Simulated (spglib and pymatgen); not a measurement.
CaV₂O₆: monoclinic, a = 10.0526 Å, b = 3.6433 Å, c = 7.1380 Å, α = 90.00°, β = 104.05°, γ = 90.00°.

**Question.** Give the spacings of the planes (0 -1 3) and (3 -1 -1) and the angle between them.

**Answer.** d(0 -1 3) = 1.950 Å, d(3 -1 -1) = 2.431 Å, angle between normals 77.7°; both lie in the zone [493].

**Question.** Compute d for (2 0 -1) and (1 3 -1) and their interplanar angle.

**Answer.** d(2 0 -1) = 4.539 Å, d(1 3 -1) = 1.193 Å, angle between normals 80.3°; both lie in the zone [316].

**Question.** Give the spacings of the planes (101) and (103) and the angle between them.

**Answer.** d(101) = 5.093 Å, d(103) = 2.133 Å, angle between normals 18.2°; both lie in the zone [0 -1 0].

Coordinates from mp-27624 of the Materials Project (computed, not measured). Analysis: spglib and pymatgen, 0.01 Å.
